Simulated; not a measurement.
The crystal is NaPbBr3 (cubic perovskite) (Pm-3m).

```
Na Pb Br
1.0
     6.00505    0.00000    0.00000
     0.00000    6.00505    0.00000
     0.00000    0.00000    6.00505
Na Pb Br
1 1 3
Direct
  0.00000 0.00000 0.00000
  0.50000 0.50000 0.50000
  0.50000 0.50000 0.00000
  0.50000 0.00000 0.50000
  0.00000 0.50000 0.50000
```

The structure was relaxed with PBE-D3(BJ). The runs that relaxed it are not among those shown. Spin-orbit coupling is left out unless a run names it. PAW set soft_2, made with PBE.

Gaps computed with an electronic-structure code without a self-energy: PBE 1.82 eV, PBE+SOC 0.57 eV, r2SCAN 2.20 eV and HSE06 2.44 eV.

Question: Estimate the G0W0@PBE gap with 2×2×2 mesh, 646 empty bands, screening to 120 eV, default PAW files.

About 2.82 eV: on its mesh the run moves the gap from 1.74 eV by +1.08 eV. A band edge moves to another state on the way. Among the scalar-relativistic levels given, HSE06 is nearest (−0.38 eV). Spin-orbit coupling is not in that value; its −1.25 eV at the PBE level would bring it to about 1.58 eV. Bands and cutoff are finite, so the gap is not at the basis limit. The miss can reach some tenths of an eV and take either sign; the mesh is an error of its own. The 2×2×2 mesh is coarse for this cell (its supercell is 12 Å along the shortest edge). The RPA ε∞ on it, from the PBE start, is 8.75; such meshes misread the long-range screening, most where the gap is narrow. Where an edge is built on 6p states of lead, bismuth or thallium, scalar-relativistic gaps usually stand too wide, by a few tenths to over one eV. This is the ideal cubic cell; many perovskites, halides above all, are cubic only on average, and local tilts or off-centring can widen the gap. The many-body steps are scalar-relativistic: spin-orbit coupling is not in them.

Measured cost of this study's runs, whether or not they are used above (NaPbBr3, 5 atoms), all on 4 threads of Arm Neoverse V2, shared host:

| run | level | k-mesh | cutoff | empty bands | screening cutoff | frequencies | wall time |
| --- | --- | --- | --- | --- | --- | --- | --- |
| SCF and bands | PBE | 4×4×4 | 420 eV | – | – | – | 2.6 s |
| G0W0 | PBE | 2×2×2 | 420 eV | 646 | 120 eV | contour deformation | 57 s |
| SCF and bands | HSE06 | 4×4×4 | 420 eV | – | – | – | 46 s |
| SCF and bands | PBE, spin-orbit | 4×4×4 | 420 eV | – | – | – | 8.7 s |
| SCF and bands | r2SCAN | 4×4×4 | 500 eV | – | – | – | 2.8 s |

[Paths, hosts, dates, memory and timing lines, banners, echoed tables and standing remarks are left out of the program output.]

[Logs are printed without paths, hosts, clocks, repeated set-up lines and the standing remarks that a program may print on its own settings, such as how far it seeks lower states.]

[Runs of the session that timed out or met a known fault of the program may be left out.]

[Cells called generated may have been cut or substituted from an entry of the Crystallography Open Database or the Materials Project.]

[Hosts, paths, dates, database ids (printed as entryN), source tags and the programs' standing remarks are cut or masked in the printed files.]
